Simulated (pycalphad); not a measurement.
Source of the numbers: pycalphad with the COST 507 light-alloy database (1999); pressure 1 atm. These are 1990s assessments: newer ones move some temperatures and phases. Kinetics are ignored, which matters at the lower temperatures.

How does the equilibrium phase assembly of Mg-40.58Li (at.%) change on cooling from 1150 K to 350 K?


```json
[
 {"T (K)": "848.9", "phases above": "liquid", "phases below": "bcc + liquid"},
 {"T (K)": "826.2", "phases above": "bcc + liquid", "phases below": "bcc"}
]
```
Changes were sought between steps of 20 K, so a narrower field can be missed.
